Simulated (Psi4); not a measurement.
Psi4 input (wB97X-D/6-31G*):

```
memory 1500 MB

molecule {
0 1
C    -0.74683800   -0.53630000   -0.36925800
C     0.72524700   -0.23913100   -0.16123600
F     1.08082500    0.95417200   -0.65747400
F     1.45009300   -1.18144500   -0.80347800
F     1.07505300   -0.27012900    1.13233800
Cl   -1.78840800    0.65674800    0.44347400
H    -0.96299800   -1.52088400    0.03624000
H    -0.95825400   -0.51463100   -1.43480700
symmetry c1
no_reorient
no_com
}

set {
  basis 6-31G*
  reference rks
  scf_type pk
  dft_radial_points 99
  dft_spherical_points 590
  e_convergence 1e-8
  d_convergence 1e-7
  maxiter 150
}

e = energy('wb97x-d')
print_out(f'\nFINAL {e:.10f} DIPOLE {variable("CURRENT DIPOLE")[0]:.6f} {variable("CURRENT DIPOLE")[1]:.6f} {variable("CURRENT DIPOLE")[2]:.6f}\n')
```

From the output:

```
      75A      2.014066    76A      2.052246    77A      2.064184
      78A      2.115887    79A      2.135449    80A      2.146836
      81A      2.211025    82A      2.278906    83A      2.344170
      84A      2.357764    85A      2.504287    86A      2.528422
      87A      2.827907    88A      2.840207    89A      2.859929
      90A      3.094974    91A      3.111902    92A      3.133008
      93A      4.181843    94A      4.367360    95A      4.438776
      96A      4.498797    97A      4.548614    98A      5.268238

    Final Occupation by Irrep:
              A
    DOCC [    29 ]
    NA   [    29 ]
    NB   [    29 ]

  @RKS Final Energy:  -837.02511782163435

   => Energetics <=

    Nuclear Repulsion Energy =            321.9605749058751485
    One-Electron Energy =               -1797.6746541285033345
    Two-Electron Energy =                 689.6169395829414270
    DFT Exchange-Correlation Energy =     -50.9256715532696234
    Empirical Dispersion Energy =          -0.0023066286779981
    VV10 Nonlocal Energy =                  0.0000000000000000
    Total Energy =                       -837.0251178216343533

Computation Completed

Properties will be evaluated at   0.000000,   0.000000,   0.000000 [a0]

Properties computed using the SCF density matrix

 Multipole Moments:

 ------------------------------------------------------------------------------------
     Multipole            Electronic (a.u.)      Nuclear  (a.u.)        Total (a.u.)
 ------------------------------------------------------------------------------------

 L = 1.  Multiply by 2.5417464519 to convert [e a0] to [Debye]
 Dipole X            :         -0.3041501            0.0000094           -0.3041406
 Dipole Y            :         -0.5660857           -0.0000057           -0.5660913
 Dipole Z            :         -0.3882103            0.0000019           -0.3882084
 Magnitude           :                                                    0.7507774

 ------------------------------------------------------------------------------------

FINAL -837.0251178216 DIPOLE -0.304141 -0.566091 -0.388208

*** Psi4 exiting successfully. Buy a developer a beer!
```

The geometry given is a B3LYP-D3(BJ)/def2-TZVP minimum.
